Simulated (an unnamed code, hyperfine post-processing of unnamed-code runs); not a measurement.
# MnSi2O5: paramagnetic NMR shifts

Aim: the shifts that the unpaired electrons of Mn give to the NMR lines of 29Si and 17O in MnSi2O5 at 320 K.

Program: the unnamed code. Level of theory: DFT, PBEsol+U, plane-wave PAW, default files (PAW set soft_2), collinear spin, scalar-relativistic. Results are calculated unless marked as measured.

## 1. The starting structure

The structure is monoclinic, space group C2/c (No. 15). Conventional cell: a = 6.332 Å, b = 8.161 Å, c = 6.583 Å, α = 90.00°, β = 114.46°, γ = 90.00°. Nearest to Mn lie 7 O at 2.08 to 2.36 Å. Nearest to Si lie 4 O at 1.62 to 1.64 Å. Si has 6 O at 1.73 to 1.82 Å nearest. Nearest to O lie 2 Si at 1.64 to 1.82 Å and 2 Mn at 2.33 to 2.36 Å. Nearest to O lie 2 Si at 1.62 to 1.80 Å and 1 Mn at 2.26 Å. Nearest to O lie 2 Si at 1.73 Å and 1 Mn at 2.08 Å. Farther neighbours and most contacts between anions are not listed.

The cell is an entry of the Crystallography Open Database; it need not be the form that is stable at ambient conditions. The atoms were relaxed beforehand at this level of theory at fixed cell, with all moments parallel.

## 2. The ferromagnetic state

With all Mn moments parallel, the spin density at each nucleus is that of the fully magnetised paramagnet. A Hubbard U holds the open shell closer to the ion than the plain functional does, which changes how much spin reaches the ligands.

input.yaml reads:

```yaml
crystal:
  lattice:
    - [3.166, -4.0805, 0.0]
    - [3.166, 4.0805, 0.0]
    - [-2.72564, 0.0, 5.99223]
  atoms:
    - { symbol: Mn, position: [0.3209502358, 0.6790497642, 0.25], spin: 5.0 }
    - { symbol: Mn, position: [0.6790497642, 0.3209502358, 0.75], spin: 5.0 }
    - { symbol: Si, position: [0.3232290591, 0.6767709409, 0.75] }
    - { symbol: Si, position: [0.6767709409, 0.3232290591, 0.25] }
    - { symbol: Si, position: [0.0, 0.0, 0.0] }
    - { symbol: Si, position: [0.0, 0.0, 0.5] }
    - { symbol: O, position: [0.300287194, 0.8858347121, 0.6016322777] }
    - { symbol: O, position: [0.1141652879, 0.699712806, 0.8983677223] }
    - { symbol: O, position: [0.699712806, 0.1141652879, 0.3983677223] }
    - { symbol: O, position: [0.8858347121, 0.300287194, 0.1016322777] }
    - { symbol: O, position: [0.3530827208, 0.2506681016, 0.0904738348] }
    - { symbol: O, position: [0.7493318984, 0.6469172792, 0.4095261652] }
    - { symbol: O, position: [0.6469172792, 0.7493318984, 0.9095261652] }
    - { symbol: O, position: [0.2506681016, 0.3530827208, 0.5904738348] }
    - { symbol: O, position: [0.0659274826, 0.9340725174, 0.25] }
    - { symbol: O, position: [0.9340725174, 0.0659274826, 0.75] }
magnetization:
  spin_polarized: true
kpoints:
  mp_grid: { grid: [5, 5, 4] }
scf:
  lower_state_search: "off"
  occupations: { method: fermi_dirac, width: 0.02 }
hamiltonian:
  xc: pbesol
  hubbard: [{ species: Mn, l: d, u_eff: 3.9 }]
output:
  efg:
    contact_densities: true
    quadrupole_moments_barn: { Mn: 0.33, O: -0.02558 }
  forces: false
  write_density: true
  write_potential: true
  elf: true
  volumetric_format: npy
```

Started as:

```sh
dft run input.yaml --threads 4 --pin off --max-ram 8192MiB --backend cpu --events-out ev --progress --plain --runs-dir out
```

Numbers of over 12 decimals in the logs are rounded to 6 here.

What it wrote:

```text
[a pick of lines, long numbers rounded; other set-up, energy and force rows are left out]
Functional definition: PBEsol
Crystal: 16 atoms, lattice volume = 154.826 Å³
Basis set: ecut = 420 eV, 3041 PW (Γ)
Symmetry: 4 space group operations
Magnetic group: BNS 15.85 (UNI 92), of the structure as read, at distance tolerance 5.4e-5 Å
k-points: 33 of 100
Functional: x = pbesol(κ = 0.804, μ = 0.123457), c = pbesol(β = 0.046)
SCF iter   1: F=—  HF=-15856.981265 eV  |F-HF|=—  |Δ(HF+E_count)|=         —  Δρ=1.68e-1 (↑8.56e-2 ↓1.68e-1)  dr2=1.10e2  dr2_m=3.28e0  M=8.223 μB ∫|m|=8.223 μB  β_m=0.30  ethr=3.10e-3  ⟨swp⟩=6.0  Hψ=20422  notcnv=0  defer=85
preconditioner: auto → Kerker (q_TF=auto, 2.561 Å⁻¹)  [metal: Δε(μ)=0.004 eV  Ē_g=15.081 eV  σ=0.020 eV  W_gap=0.05  n_scr=40 (ndim 8)  ℏωp=28.3 eV  f_vac=0.000  D(μ)=16.04/eV (n_scr^D=220)]
SCF iter   2: F=—  HF=-15846.716685 eV  |F-HF|=—  |Δ(HF+E_count)|=    1.03e1  Δρ=4.20e-2 (↑4.20e-2 ↓3.79e-2)  dr2=1.07e1  dr2_m=9.41e-2  M=10.000 μB ∫|m|=10.002 μB  β_m=0.30  ethr=3.10e-3  ⟨swp⟩=3.5  Hψ=11391  notcnv=0  defer=856
preconditioner: auto → Resta (q_TF=auto, 2.561 Å⁻¹)  ε∞=4.3  [insulator: Δε(μ)=3.220 eV  Ē_g=15.577 eV  σ=0.020 eV  W_gap=1.00  n_scr=40 (ndim 8)  ℏωp=28.3 eV  f_vac=0.000  D(μ)=0.00/eV (n_scr^D=0)  ε∞_Penn≈4.3]
SCF iter   3: F=—  HF=-15844.547878 eV  |F-HF|=—  |Δ(HF+E_count)|=    2.17e0  Δρ=2.51e-2 (↑2.51e-2 ↓2.19e-2)  dr2=3.98e0  dr2_m=4.92e-2  M=10.000 μB ∫|m|=10.003 μB  β_m=0.30  ethr=3.10e-3  ⟨swp⟩=2.1  Hψ=8210  notcnv=0  defer=855
SCF iter   4: F=—  HF=-15843.950274 eV  |F-HF|=—  |Δ(HF+E_count)|=   5.98e-1  Δρ=1.76e-2 (↑1.76e-2 ↓1.62e-2)  dr2=1.87e0  dr2_m=2.28e-2  M=10.000 μB ∫|m|=10.005 μB  β_m=0.62  ethr=3.10e-3  ⟨swp⟩=2.1  Hψ=6187  notcnv=0  defer=848
SCF iter   5: F=—  HF=-15843.636851 eV  |F-HF|=—  |Δ(HF+E_count)|=   3.13e-1  Δρ=3.58e-3 (↑3.28e-3 ↓3.58e-3)  dr2=5.79e-2  dr2_m=1.05e-3  M=10.000 μB ∫|m|=10.010 μB  β_m=0.69  ethr=1.76e-3  ⟨swp⟩=3.4  Hψ=7397  notcnv=0  defer=849
SCF iter   6: F=—  HF=-15843.654882 eV  |F-HF|=—  |Δ(HF+E_count)|=   1.80e-2  Δρ=1.74e-3 (↑1.74e-3 ↓1.26e-3)  dr2=8.80e-3  dr2_m=2.94e-4  M=10.000 μB ∫|m|=10.010 μB  β_m=0.80  ethr=5.46e-5  ⟨swp⟩=2.7  Hψ=8685  notcnv=0  defer=847
SCF iter   7: F=—  HF=-15843.655796 eV  |F-HF|=—  |Δ(HF+E_count)|=   9.14e-4  Δρ=6.25e-4 (↑6.25e-4 ↓5.25e-4)  dr2=1.39e-3  dr2_m=4.30e-5  M=10.000 μB ∫|m|=10.010 μB  β_m=0.72  ethr=8.30e-6  ⟨swp⟩=2.3  Hψ=7830  notcnv=0  defer=841
SCF iter   8: F=—  HF=-15843.655686 eV  |F-HF|=—  |Δ(HF+E_count)|=   1.10e-4  Δρ=1.85e-4 (↑1.85e-4 ↓1.79e-4)  dr2=1.88e-4  dr2_m=8.14e-6  M=10.000 μB ∫|m|=10.010 μB  β_m=0.86  ethr=1.31e-6  ⟨swp⟩=2.0  Hψ=7158  notcnv=0  defer=841
SCF iter   9: F=—  HF=-15843.655771 eV  |F-HF|=—  |Δ(HF+E_count)|=   8.53e-5  Δρ=5.66e-5 (↑5.59e-5 ↓5.66e-5)  dr2=9.94e-6  dr2_m=2.22e-6  M=10.000 μB ∫|m|=10.009 μB  β_m=0.80  ethr=1.77e-7  ⟨swp⟩=2.0  Hψ=6455  notcnv=0  defer=841
SCF iter  10: F=—  HF=-15843.655773 eV  |F-HF|=—  |Δ(HF+E_count)|=   2.01e-6  Δρ=2.43e-5 (↑2.43e-5 ↓2.32e-5)  dr2=1.15e-6  dr2_m=5.34e-7  M=10.000 μB ∫|m|=10.009 μB  β_m=0.90  ethr=9.38e-9  ⟨swp⟩=2.0  Hψ=6276  notcnv=0  defer=841
SCF iter  11: F=—  HF=-15843.655774 eV  |F-HF|=—  |Δ(HF+E_count)|=   5.29e-7  Δρ=1.60e-5 (↑1.60e-5 ↓1.45e-5)  dr2=9.27e-7  dr2_m=2.17e-8  M=10.000 μB ∫|m|=10.009 μB  β_m=0.74  ethr=1.09e-9  ⟨swp⟩=2.0  Hψ=6996  notcnv=0  defer=841
SCF iter  12: F=-15843.655773 eV  HF=-15843.655773 eV  |F-HF|=5.13e-9  |Δ(HF+E_count)|=   2.17e-7  Δρ=1.82e-6 (↑1.82e-6 ↓1.57e-6)  dr2=1.41e-8  dr2_m=7.68e-10  M=10.000 μB ∫|m|=10.009 μB  ethr=9.43e-11  ⟨swp⟩=10.9  Hψ=24338  notcnv=0
SCF 1 converged in 12 iterations: F = -15843.655773 eV  dr2 = 1.41e-8
SCF converged after 12 iterations
Magnetization: 10.0000 μB (58.0000 up, 48.0000 down)
Absolute magnetization: 10.0095 μB (∫|ρ↑−ρ↓|, with the PAW one-centre terms)
Per-site moments (μB) at R_I (Å): [(4.152025, 0.858512), (4.152025, 0.858512), (0.0015714, 0.669696), (0.0015714, 0.669696), (0.00170953, 0.714230), (0.00170953, 0.714230), (0.030192, 0.674537), (0.030192, 0.674537), (0.030192, 0.674537), (0.030192, 0.674537), (0.018456, 0.669696), (0.018456, 0.669696), (0.018456, 0.669696), (0.018456, 0.669696), (0.026610, 0.714230), (0.026610, 0.714230)]
Free energy (F): -15843.655773 eV
Fermi energy:    10.617628 eV
--- PAW observables at the nuclei: V_zz in 10²¹ V/m², potentials from the cell's mean, atoms counted from 1 ---
  atom   1  Mn V_zz =    +6.513848   η = 0.9173   by run symmetry: allowed   C_q = +51.9764 MHz
            electrostatic potential = -3029.276010 V   contact ρ = 87572.266409 e/Å³   contact ρ_s (e/Å³): all electrons -4.025123, valence +5.942202
  atom   2  Mn V_zz =    +6.513848   η = 0.9173   by run symmetry: allowed   C_q = +51.9764 MHz
            electrostatic potential = -3029.276010 V   contact ρ = 87572.266409 e/Å³   contact ρ_s (e/Å³): all electrons -4.025123, valence +5.942202
  atom   3  Si V_zz =    -1.008049   η = 0.3364   by run symmetry: allowed
            electrostatic potential = -1360.418719 V   contact ρ = 12753.479770 e/Å³   contact ρ_s (e/Å³): all electrons +0.059702, valence +0.061307
  atom   4  Si V_zz =    -1.008049   η = 0.3364   by run symmetry: allowed
            electrostatic potential = -1360.418719 V   contact ρ = 12753.479770 e/Å³   contact ρ_s (e/Å³): all electrons +0.059702, valence +0.061307
  atom   5  Si V_zz =    -3.575804   η = 0.2690   by run symmetry: allowed
            electrostatic potential = -1359.053366 V   contact ρ = 12750.028960 e/Å³   contact ρ_s (e/Å³): all electrons +0.070217, valence +0.071466
  atom   6  Si V_zz =    -3.575804   η = 0.2690   by run symmetry: allowed
            electrostatic potential = -1359.053366 V   contact ρ = 12750.028960 e/Å³   contact ρ_s (e/Å³): all electrons +0.070217, valence +0.071466
  atom   7  O  V_zz =    +5.942577   η = 0.1809   by run symmetry: allowed   C_q = -3.6756 MHz
            electrostatic potential = -623.723157 V   contact ρ = 2141.708411 e/Å³   contact ρ_s (e/Å³): all electrons +0.582195, valence +0.627158
  atom   8  O  V_zz =    +5.942577   η = 0.1809   by run symmetry: allowed   C_q = -3.6756 MHz
            electrostatic potential = -623.723157 V   contact ρ = 2141.708411 e/Å³   contact ρ_s (e/Å³): all electrons +0.582195, valence +0.627158
  atom   9  O  V_zz =    +5.942577   η = 0.1809   by run symmetry: allowed   C_q = -3.6756 MHz
            electrostatic potential = -623.723157 V   contact ρ = 2141.708411 e/Å³   contact ρ_s (e/Å³): all electrons +0.582195, valence +0.627158
  atom  10  O  V_zz =    +5.942577   η = 0.1809   by run symmetry: allowed   C_q = -3.6756 MHz
            electrostatic potential = -623.723157 V   contact ρ = 2141.708411 e/Å³   contact ρ_s (e/Å³): all electrons +0.582195, valence +0.627158
  atom  11  O  V_zz =    +7.160028   η = 0.5785   by run symmetry: allowed   C_q = -4.4286 MHz
            electrostatic potential = -624.046571 V   contact ρ = 2141.390702 e/Å³   contact ρ_s (e/Å³): all electrons +0.296833, valence +0.326971
  atom  12  O  V_zz =    +7.160028   η = 0.5785   by run symmetry: allowed   C_q = -4.4286 MHz
            electrostatic potential = -624.046571 V   contact ρ = 2141.390702 e/Å³   contact ρ_s (e/Å³): all electrons +0.296833, valence +0.326971
  atom  13  O  V_zz =    +7.160028   η = 0.5785   by run symmetry: allowed   C_q = -4.4286 MHz
            electrostatic potential = -624.046571 V   contact ρ = 2141.390702 e/Å³   contact ρ_s (e/Å³): all electrons +0.296833, valence +0.326971
  atom  14  O  V_zz =    +7.160028   η = 0.5785   by run symmetry: allowed   C_q = -4.4286 MHz
            electrostatic potential = -624.046571 V   contact ρ = 2141.390702 e/Å³   contact ρ_s (e/Å³): all electrons +0.296833, valence +0.326971
  atom  15  O  V_zz =    +9.157271   η = 0.9520   by run symmetry: allowed   C_q = -5.6640 MHz
            electrostatic potential = -624.878001 V   contact ρ = 2140.533032 e/Å³   contact ρ_s (e/Å³): all electrons +0.318391, valence +0.362564
  atom  16  O  V_zz =    +9.157271   η = 0.9520   by run symmetry: allowed   C_q = -5.6640 MHz
            electrostatic potential = -624.878001 V   contact ρ = 2140.533032 e/Å³   contact ρ_s (e/Å³): all electrons +0.318391, valence +0.362564
--- Band table (eV; the first three rows and the last of 66) ---
  k-point 0 ↑: bands = ["-71.1569", "-71.1567", "-40.1547", "-40.1543", "-40.0127", "-40.0086", "-39.9541", "-39.9538", "-12.1063", "-10.8426", "-10.4381", "-9.7918", "-9.7756", "-9.4635", "-9.3372", "-9.1600", "-9.1101", "-8.8245", "-0.7400", "-0.4475", "0.0570", "1.3733", "1.5388", "2.1575", "2.1974", "2.4357", "3.1251", "3.3025", "3.4804", "3.6395", "4.0181", "4.1836", "4.2230", "4.4998", "4.8470", "5.0693", "5.07 [...]
  k-point 1 ↑: bands = ["-71.1568", "-71.1567", "-40.1546", "-40.1544", "-40.0121", "-40.0093", "-39.9540", "-39.9538", "-11.9792", "-11.1445", "-10.3276", "-9.9022", "-9.7500", "-9.5729", "-9.2754", "-9.1830", "-8.9148", "-8.7311", "-1.0668", "-0.8278", "0.4809", "1.4641", "1.7627", "2.1180", "2.3247", "2.5837", "2.7432", "3.1761", "3.5470", "3.9108", "4.1267", "4.2398", "4.3755", "4.6442", "4.8107", "5.0310", "5.13 [...]
  k-point 2 ↑: bands = ["-71.1568", "-71.1568", "-40.1545", "-40.1545", "-40.0107", "-40.0107", "-39.9539", "-39.9539", "-11.6245", "-11.6245", "-10.1304", "-10.1304", "-9.6811", "-9.6811", "-9.2184", "-9.2184", "-8.7005", "-8.7005", "-1.2018", "-1.2018", "1.0626", "1.0626", "2.1534", "2.1534", "2.4681", "2.4681", "2.7549", "2.7549", "3.9961", "3.9961", "4.2574", "4.2574", "4.6408", "4.6408", "4.9898", "4.9898", "5.1 [...]
  k-point 32 ↓: bands = ["-66.1454", "-66.1454", "-35.2445", "-35.2445", "-35.0692", "-35.0692", "-35.0273", "-35.0273", "-11.0248", "-11.0248", "-10.5467", "-10.5467", "-9.8283", "-9.8283", "-9.2418", "-9.2418", "-8.5950", "-8.5950", "-0.0879", "-0.0879", "1.3707", "1.3707", "2.1745", "2.1745", "2.8871", "2.8871", "3.5606", "3.5606", "3.7934", "3.7934", "4.3551", "4.3551", "5.0717", "5.0717", "5.3860", "5.3860", "5. [...]
Occupation matrices written to <dir>
```

Run time: 19 s. Hardware: 4 threads of Arm Neoverse V2, shared host; peak memory 1 GiB.

The cell holds 10.00 μB on 2 Mn, so S = 2.50. The contact field is B = (2μ₀/3) μB ρ_s, 7.769 T for 1 e/Å³, and A_iso = γB/(2πS) sums over all ions. The valence part leaves out the polarisation of the shells that the files keep in the core (H has none; for Li and Na most or all inner electrons count as valence):

```
 site  atom  atoms in cell                                               links to Mn  field (T)  valence part (T)  A_iso (MHz)
Si(1)     3              2         5 Mn through links of 95° (2) and 111 to 114° (4)      0.464             0.476        -1.57
Si(2)     5              2  4 Mn through links of 95 to 101° (4) and 106 to 108° (4)      0.546             0.555        -1.85
 O(1)     7              4                          bonded to 2 Mn at 2.33 to 2.36 Å       4.52              4.87        -10.4
 O(2)    11              4                                  bonded to 1 Mn at 2.26 Å       2.31              2.54        -5.33
 O(3)    15              2                                  bonded to 1 Mn at 2.08 Å       2.47              2.82        -5.71
```

Spin density in the bc plane of the conventional cell at fractional x = 0.000, with atoms of Mn and Si and O within 0.2 Å of it.

Values in e/Å³, 10 rows by 16 columns, each cell a mean:
```
0.0 0.0 0.0 0.0 0.0 0.1 0.0 0.0 0.0 0.0 0.0 0.0 0.0 0.0 0.0 0.0
0.0 0.0 0.0 0.1 1.0 1.8 0.5 0.1 0.0 0.0 0.0 0.0 0.0 0.0 0.0 0.0
0.0 0.0 0.0 0.2 3.3 6.3 1.3 0.1 0.0 0.0 0.0 0.0 0.0 0.0 0.0 0.0
0.0 0.0 0.0 0.1 0.5 0.8 0.3 0.0 0.0 0.0 0.0 0.0 0.0 0.0 0.0 0.0
0.0 0.0 0.0 0.0 0.0 0.0 0.0 0.0 0.0 0.0 0.0 0.0 0.0 0.0 0.0 0.0
0.0 0.0 0.0 0.0 0.0 0.0 0.0 0.0 0.0 0.0 0.1 0.1 0.0 0.0 0.0 0.0
0.0 0.0 0.0 0.0 0.0 0.0 0.0 0.0 0.0 0.3 1.4 1.5 0.3 0.0 0.0 0.0
0.0 0.0 0.0 0.0 0.0 0.0 0.0 0.0 0.0 0.6 4.8 5.2 0.6 0.0 0.0 0.0
0.0 0.0 0.0 0.0 0.0 0.0 0.0 0.0 0.0 0.2 0.7 0.7 0.2 0.0 0.0 0.0
0.0 0.0 0.0 0.0 0.0 0.0 0.0 0.0 0.0 0.0 0.0 0.0 0.0 0.0 0.0 0.0
```
Columns run along b (8.2 Å), rows up along c (6.6 Å), edges of the conventional cell, whose origin can differ from the input's. Atoms in or near the plane, at fractional coordinates: Mn at (0.68, 0.25), Mn at (0.32, 0.75), Si at (0.68, 0.75), Si at (0.32, 0.25), Si at (0.00, 0.00), Si at (0.00, 0.50), O at (0.93, 0.25), O at (0.07, 0.75).

## 3. Reversing single moments

Above the ordering point the moments are not free: their couplings set the Weiss constant, which scales every shift. Reversing one ion measures these couplings, and shows at once how much of each shift that ion sends.

input.yaml: that of step 2 with these lines changed.

```diff
@@ -6,4 +6,4 @@
   atoms:
-    - { symbol: Mn, position: [0.3209502358, 0.6790497642, 0.25], spin: 5.0 }
-    - { symbol: Mn, position: [0.6790497642, 0.3209502358, 0.75], spin: 5.0 }
+    - { symbol: Mn, position: [0.3209502358, 0.6790497642, 0.25], spin: -4.2 }
+    - { symbol: Mn, position: [0.6790497642, 0.3209502358, 0.75], spin: 4.2 }
     - { symbol: Si, position: [0.3232290591, 0.6767709409, 0.75] }
@@ -37,5 +37 @@
   forces: false
-  write_density: true
-  write_potential: true
-  elf: true
-  volumetric_format: npy
```

What it wrote:

```text
[a pick of lines, long numbers rounded; other set-up, energy and force rows are left out]
[...]
atom   1  Mn V_zz =    +6.514129   η = 0.9146   by run symmetry: allowed   C_q = +51.9786 MHz
[...]
atom   2  Mn V_zz =    +6.514129   η = 0.9146   by run symmetry: allowed   C_q = +51.9786 MHz
[...]
atom   3  Si V_zz =    -1.007977   η = 0.3368   by run symmetry: allowed
[...]
atom   4  Si V_zz =    -1.007977   η = 0.3368   by run symmetry: allowed
[...]
atom   5  Si V_zz =    -3.572570   η = 0.2690   by run symmetry: allowed
[...]
atom   6  Si V_zz =    -3.572570   η = 0.2690   by run symmetry: allowed
[...]
atom   7  O  V_zz =    +5.931707   η = 0.1744   by run symmetry: allowed   C_q = -3.6689 MHz
[...]
atom   8  O  V_zz =    +5.931707   η = 0.1744   by run symmetry: allowed   C_q = -3.6689 MHz
[...]
atom   9  O  V_zz =    +5.931706   η = 0.1744   by run symmetry: allowed   C_q = -3.6689 MHz
[...]
atom  10  O  V_zz =    +5.931706   η = 0.1744   by run symmetry: allowed   C_q = -3.6689 MHz
[...]
atom  11  O  V_zz =    +7.154848   η = 0.5801   by run symmetry: allowed   C_q = -4.4254 MHz
[...]
atom  12  O  V_zz =    +7.154848   η = 0.5801   by run symmetry: allowed   C_q = -4.4254 MHz
[...]
atom  13  O  V_zz =    +7.154848   η = 0.5801   by run symmetry: allowed   C_q = -4.4254 MHz
[...]
atom  14  O  V_zz =    +7.154848   η = 0.5801   by run symmetry: allowed   C_q = -4.4254 MHz
[...]
atom  15  O  V_zz =    +9.146048   η = 0.9577   by run symmetry: allowed   C_q = -5.6570 MHz
[...]
atom  16  O  V_zz =    +9.146048   η = 0.9577   by run symmetry: allowed   C_q = -5.6570 MHz
[...]
Occupation matrices written to <dir>
```

Run time: 30 s. Hardware: 4 threads; peak memory 1 GiB.

The parallel state has -15843.6558 eV at zero smearing. Each flip reverses one ion with all its periodic images. It gives an energy and, by half the change of the contact field, the share of that set of ions in each shift at 320 K (ppm; atoms of one site can get unlike shares):

```
atom reversed  energy (eV)  change (meV)       Si(1)  Si(2)           O(1)         O(2)         O(3)
          Mn1  -15843.6637          -8.0  556 / 1720   1340  10900 / 11200  1500 / 9790  342 / 11800
```

In mean-field theory Θ = ΔE (S + 1) / (6 S k_B): Θ = -22 K. Couplings between an ion and its own images are missing, but in this cell they lie beyond the nearest magnetic neighbours. Θ = 0 is used for the shifts.

## 4. The ladder of functionals

Spin transfer to the ligands hangs on how far the functional delocalises the open shell, so other levels show how much the fields depend on it.

Contact fields (T) with all moments parallel; times on 4 threads of Arm Neoverse V2, shared host. Each level takes the cutoff that its files ask for.

```
              level  moment (μB)  time  Si(1)  Si(2)  O(1)  O(2)  O(3)
PBEsol +U Mn 3.9 eV        10.00  19 s  0.464  0.546  4.52  2.31  2.47
             r2SCAN        10.00  34 s  0.310  0.373  6.00  3.08  3.50
r2SCAN +U Mn 2.5 eV        10.00  34 s  0.336  0.394  5.22  2.69  3.02
```

## 5. From fields to shifts

The shift is δ = B · g μB (S + 1) / (3 k_B (T − Θ)) with g = 2; at 320 K and Θ = 0 K one tesla gives 4898 ppm. The anisotropy is a sum over point dipoles on the Mn ions, scaled alike; on atoms bound to Mn, spin in their own p shell adds an anisotropy that this leaves out.

```
 site  nucleus  δ_iso (ppm)  with the calculated Θ  reduced anisotropy (ppm)  asymmetry
Si(1)     29Si         2270                   2130                     -1150       0.75
Si(2)     29Si         2670                   2500                      2040       0.97
 O(1)      17O        22200                  20800                     -3040       0.66
 O(2)      17O        11300                  10600                      3170       0.46
 O(3)      17O        12100                  11400                      4320       0.32
```

The reduced anisotropy is δ_zz − δ_iso, with zz the principal value farthest from δ_iso. The Weiss constant adds its own doubt: exchange couplings from semilocal functionals with a U can miss even their sign, and a Θ lower by 100 K would lower every shift by 24 %.

[end of part 1 of 2]

[Logs are printed without paths, hosts, clocks, repeated set-up lines and the standing remarks that a program may print on its own settings, such as how far it seeks lower states.]

[Hosts, paths, dates, database ids (printed as entryN), source tags and the programs' standing remarks are cut or masked in the printed files.]
